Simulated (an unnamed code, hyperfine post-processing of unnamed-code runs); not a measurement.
# Li3VSiO5: paramagnetic NMR shifts, part 2 of 2

Aim: the shifts that the unpaired electrons of V give to the NMR lines of 7Li, 29Si and 17O in Li3VSiO5 at 298 K.

DFT, PBEsol+U, plane-wave PAW, default files, collinear spin, scalar-relativistic.

So far. Step 2 (The ferromagnetic state): Spin density in the bc plane at fractional x = 0.323, with atoms of O and Li within 0.2 Å of it.

**3. Spin flips**

Above the ordering point the moments are not free: their couplings set the Weiss constant, which scales every shift. Reversing one ion measures these couplings, and shows at once how much of each shift that ion sends.

File input.yaml:

```yaml
crystal:
  lattice:
    - [5.11237, 0.0, 0.0]
    - [1.635322, 5.580362, 0.0]
    - [1.508511, 1.13592, 5.9779]
  atoms:
    - { symbol: V, position: [0.0972999024, 0.6576877182, 0.7822830293], spin: -1.5 }
    - { symbol: V, position: [0.9027000976, 0.3423122818, 0.2177169707], spin: 1.5 }
    - { symbol: Si, position: [0.101248693, 0.1502233513, 0.7877806995] }
    - { symbol: Si, position: [0.898751307, 0.8497766487, 0.2122193005] }
    - { symbol: O, position: [0.3463833115, 0.8795818854, 0.7182526775] }
    - { symbol: O, position: [0.3511424212, 0.325381143, 0.7182468417] }
    - { symbol: O, position: [0.841443367, 0.9614339611, 0.9049047284] }
    - { symbol: O, position: [0.997566056, 0.24467234, 0.5234367574] }
    - { symbol: O, position: [0.8479501582, 0.4183347527, 0.8929741701] }
    - { symbol: O, position: [0.1520498418, 0.5816652473, 0.1070258299] }
    - { symbol: O, position: [0.002433944, 0.75532766, 0.4765632426] }
    - { symbol: O, position: [0.158556633, 0.0385660389, 0.0950952716] }
    - { symbol: O, position: [0.6488575788, 0.674618857, 0.2817531583] }
    - { symbol: O, position: [0.6536166885, 0.1204181146, 0.2817473225] }
    - { symbol: Li, position: [0.4789168481, 0.7608578487, 0.0123032468] }
    - { symbol: Li, position: [0.7021816618, 0.5492898645, 0.5967623606] }
    - { symbol: Li, position: [0.6769328302, 0.0522786106, 0.6082297555] }
    - { symbol: Li, position: [0.3230671698, 0.9477213894, 0.3917702445] }
    - { symbol: Li, position: [0.2978183382, 0.4507101355, 0.4032376394] }
    - { symbol: Li, position: [0.5210831519, 0.2391421513, 0.9876967532] }
magnetization:
  spin_polarized: true
kpoints:
  mp_grid: { grid: [4, 4, 4] }
scf:
  lower_state_search: "off"
  occupations: { method: fermi_dirac, width: 0.02 }
hamiltonian:
  xc: pbesol
  hubbard: [{ species: V, l: d, u_eff: 3.25 }]
output:
  efg:
    contact_densities: true
    quadrupole_moments_barn: { V: -0.052, O: -0.02558, Li: -0.0401 }
  forces: false
```

Launch:

```
dft run input.yaml --threads 4 --pin off --max-ram 16384MiB --backend cpu --events-out ev --progress --plain --runs-dir out
```

What it wrote:

```text
[a pick of lines, long numbers rounded; other set-up, energy and force rows are left out]
[...]
atom   1  V  V_zz =    -8.672486   η = 0.2374   by run symmetry: allowed   C_q = +10.9044 MHz
[...]
atom   2  V  V_zz =    -8.672482   η = 0.2374   by run symmetry: allowed   C_q = +10.9044 MHz
[...]
atom   3  Si V_zz =    +1.309370   η = 0.9976   by run symmetry: allowed
[...]
atom   4  Si V_zz =    +1.309370   η = 0.9976   by run symmetry: allowed
[...]
atom   5  O  V_zz =    +4.409198   η = 0.5978   by run symmetry: allowed   C_q = -2.7272 MHz
[...]
atom   6  O  V_zz =    +5.381759   η = 0.6409   by run symmetry: allowed   C_q = -3.3287 MHz
[...]
atom   7  O  V_zz =    +3.749390   η = 0.9100   by run symmetry: allowed   C_q = -2.3191 MHz
[...]
atom   8  O  V_zz =    +7.292958   η = 0.4383   by run symmetry: allowed   C_q = -4.5109 MHz
[...]
atom  10  O  V_zz =    +2.801199   η = 0.4218   by run symmetry: allowed   C_q = -1.7326 MHz
[...]
atom  11  O  V_zz =    +7.292959   η = 0.4383   by run symmetry: allowed   C_q = -4.5109 MHz
[...]
atom  12  O  V_zz =    +3.749386   η = 0.9100   by run symmetry: allowed   C_q = -2.3191 MHz
[...]
atom  13  O  V_zz =    +5.381757   η = 0.6409   by run symmetry: allowed   C_q = -3.3287 MHz
[...]
atom  14  O  V_zz =    +4.409194   η = 0.5978   by run symmetry: allowed   C_q = -2.7272 MHz
[...]
atom  15  Li V_zz =    -0.218973   η = 0.1722   by run symmetry: allowed   C_q = +0.2123 MHz
[...]
atom  16  Li V_zz =    -0.125689   η = 0.3382   by run symmetry: allowed   C_q = +0.1219 MHz
[...]
atom  17  Li V_zz =    +0.067720   η = 0.2652   by run symmetry: allowed   C_q = -0.0657 MHz
[...]
atom  18  Li V_zz =    +0.067720   η = 0.2651   by run symmetry: allowed   C_q = -0.0657 MHz
[...]
atom  19  Li V_zz =    -0.125689   η = 0.3382   by run symmetry: allowed   C_q = +0.1219 MHz
[...]
atom  20  Li V_zz =    -0.218973   η = 0.1722   by run symmetry: allowed   C_q = +0.2123 MHz
[...]
Occupation matrices written to <dir>
```

The job ended after 48 s (4 threads of Intel Xeon 6975P-C (Granite Rapids), shared host; peak memory 1.2 GiB; 3 min of CPU time).

The parallel state has -13858.0050 eV at zero smearing. Each flip reverses one ion with all its periodic images. It gives an energy and, by half the change of the contact field, the share of that set of ions in each shift at 298 K (ppm; atoms of one site can get unlike shares):

```
atom reversed  energy (eV)  change (meV)      Li(1)      Li(2)      Li(3)            Si        O(1)        O(2)        O(3)
           V1  -13858.0100          -5.0  -69 / 4.0  -3.6 / 99  -49 / -21  3840 / 15500  -912 / 323  -734 / 186  -625 / 983
```

In mean-field theory Θ = ΔE (S + 1) / (6 S k_B): Θ = -19 K. Couplings between an ion and its own images are missing, but in this cell they lie beyond the nearest magnetic neighbours. Θ = 0 is used for the shifts.

**4. The ladder of functionals**

Spin transfer to the ligands hangs on how far the functional delocalises the open shell, so other levels show how much the fields depend on it.

Contact fields (T) with all moments parallel; times on 4 threads of Intel Xeon 6975P-C (Granite Rapids), shared host.

```
              level  moment (μB)  time    Li(1)   Li(2)    Li(3)    Si    O(1)    O(2)
PBEsol +U V 3.25 eV         4.00  33 s  -0.0215  0.0316  -0.0233  6.45  -0.196  -0.183
   PBEsol +U V 4 eV         4.00  31 s  -0.0210  0.0284  -0.0239  6.02  -0.254  -0.240
      LDA +U V 2 eV         4.00  25 s  -0.0285  0.0270  -0.0290  7.64  -0.182  -0.211
```

**5. Shifts at temperature**

The shift is δ = B · g μB (S + 1) / (3 k_B (T − Θ)) with g = 2; at 298 K and Θ = 0 K one tesla gives 3005 ppm. The anisotropy is a sum over point dipoles on the V ions, scaled alike; on atoms bound to V, spin in their own p shell adds an anisotropy that this leaves out.

```
 site  nucleus  δ_iso (ppm)  with the calculated Θ  reduced anisotropy (ppm)  asymmetry
Li(1)      7Li          -65                    -61                       475       0.28
Li(2)      7Li           95                     89                      -620       0.23
Li(3)      7Li          -70                    -66                       418       0.93
   Si     29Si        19400                  18200                       726       0.56
 O(1)      17O         -589                   -553                      1380       0.13
 O(2)      17O         -549                   -515                      1140       0.18
 O(3)      17O          358                    336                      1290       0.05
 O(4)      17O        -1910                  -1800                      1360       0.30
 O(5)      17O        -1270                  -1190                     -1240       0.19
```

The reduced anisotropy is δ_zz − δ_iso, with zz the principal value farthest from δ_iso. The Weiss constant adds its own doubt: exchange couplings from semilocal functionals with a U can miss even their sign, and a Θ lower by 100 K would lower every shift by 25 %.

7Li MAS at 4.7 T (77.8 MHz), 40 kHz, 298 K; contact and dipolar shift alone, no orbital or quadrupolar part; lines under 1.5 % of the strongest are left out. NMR lines, with heights relative to the strongest:

```
position (ppm)         label  intensity
        -933.6      Li(2) -2        2.3
        -584.4      Li(3) -1        6.0
        -579.0      Li(1) -1        6.8
        -419.3      Li(2) -1        8.1
         -70.1  Li(3) centre        100
         -64.7  Li(1) centre        100
          95.0  Li(2) centre         91
         444.2      Li(3) +1        5.9
         449.6      Li(1) +1        5.3
         609.3      Li(2) +1         11
```

17O MAS at 4.7 T (27.1 MHz), 40 kHz, 298 K; contact and dipolar shift alone, no orbital or quadrupolar part; lines under 1.5 % of the strongest are left out. Lines of the NMR spectrum (strongest = 100):

```
position (ppm)        label  intensity
       -3384.9      O(4) -1        6.5
       -2742.5      O(5) -1        4.3
       -2062.8      O(1) -1        6.7
       -2022.5      O(2) -1        4.6
       -1911.0  O(4) centre         96
       -1268.6  O(5) centre         98
       -1116.2      O(3) -1        5.8
        -588.9  O(1) centre         96
        -548.6  O(2) centre        100
        -437.1      O(4) +1        5.1
         205.3      O(5) +1        5.4
         357.7  O(3) centre         98
         885.0      O(1) +1        5.1
         925.3      O(2) +1        3.7
        1831.6      O(3) +1        4.5
```

**6. Outcome**

```
spin of V                                    : 1.00
Weiss constant, mean field (rough, not used) : -19 K
7Li contact shift at 298 K, Θ = 0 K          : -65, 95, -70 ppm
29Si contact shift at 298 K, Θ = 0 K         : 19400 ppm
17O contact shift at 298 K, Θ = 0 K          : -589, -549, 358, -1910, -1270 ppm
```

What this shows: At 298 K the V moments shift 7Li on Li(1) by -65 ppm, 7Li on Li(2) by 95 ppm, 7Li on Li(3) by -70 ppm, 29Si on Si by 19400 ppm, 17O on O(1) by -589 ppm and 17O on O(2) by -549 ppm, scaled with a pure Curie law. No measured Weiss constant is at hand, and the one from single flips is too rough to scale with, so the shifts are given for a pure Curie law; each 30 K of Θ would move them by about 10 %. The calculated Θ of -19 K would multiply them by 0.94. Over the levels shown that keep the moment, the field at Li(1) runs from -0.0285 T (LDA +U V 2 eV) to -0.0210 T (PBEsol +U V 4 eV). 1 further run of this session (trial settings, or flips that did not finish) is not shown. The shift of Li(1) and Li(3) is negative: the spin density at the nucleus is opposite to the V moments, the mark of spin polarisation outweighing delocalisation. All this holds only well above the ordering temperature and the strongest exchange, neither of which is computed. The orbital (chemical) shift and the pseudocontact shift from g anisotropy are not included. The moment is taken as spin only; V in this state can carry an orbital part, which tends to lower the real effective moment. For anions bound to the magnetic ion the point-dipole anisotropy lacks the spin in their own p orbitals, and their lines are broad and relax fast. On O(1), O(2) and O(5) total and valence fields differ by over a quarter of the total (by up to 1.4 times the total); that core part hangs on the functional and on the program's treatment of the cores, and where it exceeds the total neither size nor sign of the shift is settled. The dipole sum is for a spherical crystallite; bulk susceptibility, which broadens real lines, and quadrupolar couplings are left out.

[Logs are printed without paths, hosts, clocks, repeated set-up lines and the standing remarks that a program may print on its own settings, such as how far it seeks lower states.]

[Hosts, paths, dates, database ids (printed as entryN), source tags and the programs' standing remarks are cut or masked in the printed files.]
